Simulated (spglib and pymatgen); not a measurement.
Input:

```
CELL_PARAMETERS angstrom
      3.23232     0.00000     0.00000
     -0.19668     6.25164     0.00000
     -0.06488    -2.37678     9.20505
ATOMIC_POSITIONS crystal
  Mg 0.76720 0.63110 0.90110
  Mg 0.23280 0.36890 0.09890
  Mn 0.25650 0.78400 0.63760
  Mn 0.74350 0.21600 0.36240
  B  0.31340 0.32090 0.65360
  B  0.68660 0.67910 0.34640
  B  0.67070 0.12160 0.83470
  B  0.32930 0.87840 0.16530
  O  0.24190 0.28230 0.50850
  O  0.75810 0.71770 0.49150
  O  0.73675 0.30450 0.94795
  O  0.26325 0.69550 0.05205
  O  0.77920 0.90980 0.82460
  O  0.22080 0.09020 0.17540
  O  0.26290 0.52160 0.75090
  O  0.73710 0.47840 0.24910
  O  0.46040 0.14240 0.70520
  O  0.53960 0.85760 0.29480
```

Task: Reduce this cell to its standard setting and name the space group.

Result: Triclinic, point group -1, Pearson symbol aP18; the primitive cell holds 18 atoms. Sites, in one of the equivalent choices of origin:

Space group P-1 (No. 2); a = 3.2323 Å, b = 6.2547 Å, c = 9.5072 Å, α = 104.46°, β = 90.39°, γ = 91.80°

```
atom  site  symmetry       x       y       z
----  ----  --------  ------  ------  ------
Mg      2i         1  0.2328  0.3689  0.0989
Mn      2i         1  0.7435  0.2160  0.3624
B       2i         1  0.3134  0.3209  0.6536
B       2i         1  0.3293  0.8784  0.1653
O       2i         1  0.2419  0.2823  0.5085
O       2i         1  0.2633  0.6955  0.0521
O       2i         1  0.2208  0.0902  0.1754
O       2i         1  0.7371  0.4784  0.2491
O       2i         1  0.4604  0.1424  0.7052
```

The structure is the DFT-relaxed one (GGA, GGA+U or r2SCAN) of Materials Project entry mp-1222009. Analysis: spglib and pymatgen, 0.01 Å.
